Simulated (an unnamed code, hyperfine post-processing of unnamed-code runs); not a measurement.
# Fermi-contact shifts in Li2CrF6, part 2 of 2

Wanted: contact shifts and dipolar anisotropies of 7Li and 19F in paramagnetic Li2CrF6 at 320 K.

DFT, PBEsol+U, plane-wave PAW, default files, collinear spin, scalar-relativistic.

So far. Step 2 (Saturated spin state): Spin density in the bc plane at fractional x = 0.000, with atoms of Cr and F within 0.2 Å of it.

## (3) One ion reversed at a time

Above the ordering point the moments are not free: their couplings set the Weiss constant, which scales every shift. Reversing one ion measures these couplings, and shows at once how much of each shift that ion sends.

The input, input.yaml:

```yaml
crystal:
  lattice:
    - [4.587, 0.0, 0.0]
    - [0.0, 4.584, 0.0]
    - [-4.5786348379, 0.0, 8.882350591]
  atoms:
    - { symbol: Cr, position: [0.0, 0.5, 0.5], spin: -1.6 }
    - { symbol: Cr, position: [0.0, 0.0, 0.0], spin: 1.6 }
    - { symbol: F, position: [0.2784491093, 0.2186150937, 0.4995415193] }
    - { symbol: F, position: [0.7215508907, 0.7186150937, 0.0004584807] }
    - { symbol: F, position: [0.7215508907, 0.7813849063, 0.5004584807] }
    - { symbol: F, position: [0.2784491093, 0.2813849063, 0.9995415193] }
    - { symbol: F, position: [0.9577890805, 0.3080320413, 0.6511505648] }
    - { symbol: F, position: [0.0422109195, 0.8080320413, 0.8488494352] }
    - { symbol: F, position: [0.0422109195, 0.6919679587, 0.3488494352] }
    - { symbol: F, position: [0.9577890805, 0.1919679587, 0.1511505648] }
    - { symbol: F, position: [0.3471247802, 0.6917979161, 0.6525923356] }
    - { symbol: F, position: [0.6528752198, 0.1917979161, 0.8474076644] }
    - { symbol: F, position: [0.6528752198, 0.3082020839, 0.3474076644] }
    - { symbol: F, position: [0.3471247802, 0.8082020839, 0.1525923356] }
    - { symbol: Li, position: [0.3381868517, 0.5026739783, 0.8339045923] }
    - { symbol: Li, position: [0.6618131483, 0.0026739783, 0.6660954077] }
    - { symbol: Li, position: [0.6618131483, 0.4973260217, 0.1660954077] }
    - { symbol: Li, position: [0.3381868517, 0.9973260217, 0.3339045923] }
magnetization:
  spin_polarized: true
kpoints:
  mp_grid: { grid: [6, 5, 3] }
scf:
  lower_state_search: "off"
  occupations: { method: fermi_dirac, width: 0.02 }
hamiltonian:
  xc: pbesol
  hubbard: [{ species: Cr, l: d, u_eff: 2.5 }]
output:
  efg:
    contact_densities: true
    quadrupole_moments_barn: { Cr: -0.15, Li: -0.0401 }
  forces: false
```

The run is started by

```bash
dft run input.yaml --threads 4 --pin off --max-ram 16384MiB --backend cpu --events-out ev --progress --plain --runs-dir out
```

Log:

```text
[a pick of lines, long numbers rounded; other set-up, energy and force rows are left out]
[...]
atom   1  Cr V_zz =   -11.478633   η = 0.0814   by run symmetry: allowed   C_q = +41.6328 MHz
[...]
atom   2  Cr V_zz =   -11.478627   η = 0.0814   by run symmetry: allowed   C_q = +41.6328 MHz
[...]
atom   3  F  V_zz =    +9.727029   η = 0.3880   by run symmetry: allowed
[...]
atom   4  F  V_zz =    +9.727029   η = 0.3880   by run symmetry: allowed
[...]
atom   5  F  V_zz =    +9.727029   η = 0.3880   by run symmetry: allowed
[...]
atom   6  F  V_zz =    +9.727029   η = 0.3880   by run symmetry: allowed
[...]
atom   7  F  V_zz =    +9.794366   η = 0.0229   by run symmetry: allowed
[...]
atom   8  F  V_zz =    +9.794368   η = 0.0229   by run symmetry: allowed
[...]
atom   9  F  V_zz =    +9.794366   η = 0.0229   by run symmetry: allowed
[...]
atom  10  F  V_zz =    +9.794368   η = 0.0229   by run symmetry: allowed
[...]
atom  11  F  V_zz =   +10.157914   η = 0.1622   by run symmetry: allowed
[...]
atom  12  F  V_zz =   +10.157917   η = 0.1622   by run symmetry: allowed
[...]
atom  13  F  V_zz =   +10.157914   η = 0.1622   by run symmetry: allowed
[...]
atom  14  F  V_zz =   +10.157917   η = 0.1622   by run symmetry: allowed
[...]
atom  15  Li V_zz =    -0.044561   η = 0.6647   by run symmetry: allowed   C_q = +0.0432 MHz
[...]
atom  16  Li V_zz =    -0.044561   η = 0.6647   by run symmetry: allowed   C_q = +0.0432 MHz
[...]
atom  17  Li V_zz =    -0.044561   η = 0.6647   by run symmetry: allowed   C_q = +0.0432 MHz
[...]
atom  18  Li V_zz =    -0.044561   η = 0.6647   by run symmetry: allowed   C_q = +0.0432 MHz
[...]
Occupation matrices written to <dir>
```

Elapsed: 33 s, on 4 threads of Arm Neoverse V2, shared host; peak memory 1.5 GiB.

The parallel state has -17127.2587 eV at zero smearing. Each flip reverses one ion with all its periodic images. It gives an energy and, by half the change of the contact field, the share of that set of ions in each shift at 320 K (ppm; atoms of one site can get unlike shares):

```csv
atom reversed,energy (eV),change (meV),Li,F(1),F(2),F(3)
Cr1,-17127.2566,2.1,105 / 201,-254 / -4.0,-76 / 89,-114 / 89
```

In mean-field theory Θ = ΔE (S + 1) / (6 S k_B): Θ = 8 K. Couplings between an ion and its own images are missing, and in this cell images lie no farther than 1.2 times the shortest distance between magnetic ions, so couplings that may matter are lost and this Θ is not relied on. Θ = 0 is used for the shifts.

## (4) Cost against result

Spin transfer to the ligands hangs on how far the functional delocalises the open shell, so other levels show how much the fields depend on it.

Contact fields (T) with all moments parallel; times on 4 threads of Arm Neoverse V2, shared host. Each level takes the cutoff that its files ask for.

```csv
level,moment (μB),time,Li,F(1),F(2),F(3)
PBEsol +U Cr 2.5 eV,4.00,33 s,0.110,-0.0920,0.00450,-0.00900
r2SCAN,4.00,55 s,0.106,0.173,0.414,0.510
PBEsol +U Cr 4.5 eV,4.00,23 s,0.0964,-0.191,-0.0950,-0.109
```

## (5) From fields to shifts

The shift is δ = B · g μB (S + 1) / (3 k_B (T − Θ)) with g = 2; at 320 K and Θ = 0 K one tesla gives 2799 ppm. The anisotropy is a sum over point dipoles on the Cr ions, scaled alike; on atoms bound to Cr, spin in their own p shell adds an anisotropy that this leaves out.

```csv
site,nucleus,δ_iso (ppm),reduced anisotropy (ppm),asymmetry
Li,7Li,307,185,0.00
F(1),19F,-258,1620,0.20
F(2),19F,13,1670,0.03
F(3),19F,-25,1640,0.03
```

The reduced anisotropy is δ_zz − δ_iso, with zz the principal value farthest from δ_iso. The Weiss constant adds its own doubt: exchange couplings from semilocal functionals with a U can miss even their sign, and a Θ lower by 100 K would lower every shift by 24 %.

7Li MAS at 11.7 T (193.6 MHz), 30 kHz, 320 K; contact and dipolar shift alone, no orbital or quadrupolar part; lines under 1.5 % of the strongest are left out. NMR lines, with heights relative to the strongest:

```csv
position (ppm),label,intensity
151.7,Li -1,12
306.6,Li centre,100
461.6,Li +1,8.4
616.5,Li +2,2.4
```

19F MAS at 11.7 T (468.9 MHz), 30 kHz, 320 K; contact and dipolar shift alone, no orbital or quadrupolar part; the isotropic lines and the strongest sidebands, 30 of 133 lines. NMR lines, with heights relative to the strongest:

```csv
position (ppm),label,intensity
-1153.3,F(1) -14,32
-1089.3,F(1) -13,49
-1025.3,F(1) -12,59
-961.4,F(1) -11,67
-897.4,F(1) -10,70
-856.9,F(3) -13,44
-833.4,F(1) -9,60
-819.1,F(2) -13,54
-792.9,F(3) -12,87
-769.4,F(1) -8,51
-755.2,F(2) -12,94
-729.0,F(3) -11,100
-705.5,F(1) -7,42
-691.2,F(2) -11,94
-665.0,F(3) -10,80
-641.5,F(1) -6,36
-627.2,F(2) -10,75
-601.0,F(3) -9,65
-577.5,F(1) -5,32
-563.2,F(2) -9,59
-537.0,F(3) -8,35
-345.1,F(3) -5,38
-307.3,F(2) -5,40
-281.1,F(3) -4,38
-257.6,F(1) centre,23
-243.3,F(2) -4,37
-217.1,F(3) -3,35
-179.3,F(2) -3,31
-25.2,F(3) centre,30
12.6,F(2) centre,32
```

## (6) Results

```json
{"spin of Cr": "1.00", "Weiss constant, mean field (rough, not used)": "8 K", "7Li contact shift at 320 K, Θ = 0 K": "307 ppm", "19F contact shift at 320 K, Θ = 0 K": "-258, 13, -25 ppm"}
```

What this shows: At 320 K the Cr moments shift 7Li on Li by 307 ppm, 19F on F(1) by -258 ppm, 19F on F(2) by 13 ppm and 19F on F(3) by -25 ppm, scaled with a pure Curie law. No measured Weiss constant is at hand, and the one from single flips is too rough to scale with, so the shifts are given for a pure Curie law; each 30 K of Θ would move them by about 9 %. The calculated Θ of 8 K would multiply them by 1.03. Over the levels shown that keep the moment, the field at Li runs from 0.0964 T (PBEsol +U Cr 4.5 eV) to 0.110 T (PBEsol +U Cr 2.5 eV); among the sites in the table it changes sign at F(1), F(2) and F(3). On F(1), F(2) and F(3) the levels differ even in sign, so neither size nor sign of that shift is settled. 1 further run of this session (trial settings, or flips that did not finish) is not shown. All this holds only well above the ordering temperature and the strongest exchange, neither of which is computed. The orbital (chemical) shift and the pseudocontact shift from g anisotropy are not included. For anions bound to the magnetic ion the point-dipole anisotropy lacks the spin in their own p orbitals, and their lines are broad and relax fast. On F(1), F(2) and F(3) total and valence fields differ by over a quarter of the total (by up to 18 times the total); that core part hangs on the functional and on the program's treatment of the cores, and where it exceeds the total neither size nor sign of the shift is settled. The dipole sum is for a spherical crystallite; bulk susceptibility, which broadens real lines, and quadrupolar couplings are left out.

[Logs are printed without paths, hosts, clocks, repeated set-up lines and the standing remarks that a program may print on its own settings, such as how far it seeks lower states.]

[Hosts, paths, dates, database ids (printed as entryN), source tags and the programs' standing remarks are cut or masked in the printed files.]
